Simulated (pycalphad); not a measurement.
Phase fractions of Al-13.62Fe (wt.%)

Computed with pycalphad from the COST 507 light-alloy database (1999), at 1 atm. The data set is of 1999 and partly superseded. Phase fractions are per mole of atoms. Diffusion is slow at the low end, where real alloys seldom reach equilibrium.

| T (K) | LIQUID | AL13FE4 | FCC_A1 |
|---|---|---|---|
| 1250 | 1.000 | - | - |
| 1200 | 0.948 | 0.052 | - |
| 1150 | 0.875 | 0.125 | - |
| 1100 | 0.823 | 0.177 | - |
| 1050 | 0.785 | 0.215 | - |
| 1000 | 0.757 | 0.243 | - |
| 950 | 0.736 | 0.264 | - |
| 900 | - | 0.298 | 0.702 |
| 850 | - | 0.299 | 0.701 |
| 800 | - | 0.299 | 0.701 |
| 750 | - | 0.300 | 0.700 |
| 700 | - | 0.300 | 0.700 |
| 650 | - | 0.300 | 0.700 |
| 600 | - | 0.301 | 0.699 |
| 550 | - | 0.301 | 0.699 |
| 500 | - | 0.301 | 0.699 |

Database names, with the compositions (at.%) that they take in these runs: AL13FE4: Al 76 Fe 24. FCC_A1 is fcc.
